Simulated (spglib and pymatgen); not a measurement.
Space group P-3m1 (No. 164); a = b = 3.347 Å, c = 9.568 Å, α = β = 90.00°, γ = 120.00°

```
atom  site  symmetry       x       y       z
----  ----  --------  ------  ------  ------
Zr      2d       3m.  0.3333  0.6667  0.3689
Cl      2d       3m.  0.6667  0.3333  0.1810
```

Question: Which reflections appear in the electron diffraction pattern down [110]?

Answer: one of each Friedel pair, out to 0.70 1/Å (kinematic intensities, thin crystal, no double diffraction; above 0.5 % of the strongest):

```json
[
 {"hkl": "001", "g (1/Å)": "0.105", "d (Å)": "9.568", "I (%)": "53"},
 {"hkl": "002", "g (1/Å)": "0.209", "d (Å)": "4.784", "I (%)": "20"},
 {"hkl": "003", "g (1/Å)": "0.314", "d (Å)": "3.189", "I (%)": "4.6"},
 {"hkl": "1 -1 0", "g (1/Å)": "0.345", "d (Å)": "2.899", "I (%)": "37"},
 {"hkl": "1 -1 1", "g (1/Å)": "0.360", "d (Å)": "2.774", "I (%)": "9.4"},
 {"hkl": "1 -1 2", "g (1/Å)": "0.403", "d (Å)": "2.479", "I (%)": "48"},
 {"hkl": "1 -1 -2", "g (1/Å)": "0.403", "d (Å)": "2.479", "I (%)": "100"},
 {"hkl": "004", "g (1/Å)": "0.418", "d (Å)": "2.392", "I (%)": "51"},
 {"hkl": "1 -1 3", "g (1/Å)": "0.466", "d (Å)": "2.145", "I (%)": "11"},
 {"hkl": "1 -1 -3", "g (1/Å)": "0.466", "d (Å)": "2.145", "I (%)": "21"},
 {"hkl": "005", "g (1/Å)": "0.523", "d (Å)": "1.914", "I (%)": "30"},
 {"hkl": "1 -1 4", "g (1/Å)": "0.542", "d (Å)": "1.845", "I (%)": "35"},
 {"hkl": "1 -1 5", "g (1/Å)": "0.626", "d (Å)": "1.597", "I (%)": "17"},
 {"hkl": "006", "g (1/Å)": "0.627", "d (Å)": "1.595", "I (%)": "9.7"},
 {"hkl": "2 -2 0", "g (1/Å)": "0.690", "d (Å)": "1.449", "I (%)": "9.1"},
 {"hkl": "2 -2 -1", "g (1/Å)": "0.698", "d (Å)": "1.433", "I (%)": "2.6"}
]
```

Structure: Materials Project mp-1067974, relaxed with DFT. Worked out with spglib and pymatgen to 0.01 Å.
